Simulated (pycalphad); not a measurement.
Phase fractions of Al-33.8Cu-4.894Mg (wt.%)

Computed with pycalphad from the COST 507 light-alloy database (1999), at 1 atm. These are 1990s assessments: newer ones move some temperatures and phases. Phase fractions are per mole of atoms. Kinetics are ignored, which matters at the lower temperatures.

```
T (K)  liquid  ALCU_THETA    fcc  SPHASE
-----  ------  ----------  -----  ------
850     1.000           -      -       -
800     0.993       0.007      -       -
750         -       0.350  0.427   0.223
700         -         ___    ___     ___
650         -       0.343  0.410   0.248
600         -       0.339  0.406   0.255
550         -       0.336  0.404   0.260
500         -       0.333  0.403   0.263
450         -         ___  0.403     ___
400         -       0.331  0.402   0.267
350         -       0.330  0.402   0.268
```

**Question.** Complete the blanks.

**Answer.** 
- 700, ALCU_THETA: 0.347
- 700, fcc: 0.416
- 700, SPHASE: 0.238
- 450, ALCU_THETA: 0.332
- 450, SPHASE: 0.266

Database names, with the compositions (at.%) that they take in these runs: ALCU_THETA: Al 67 Cu 32; SPHASE: Al 50 Cu 25 Mg 25.
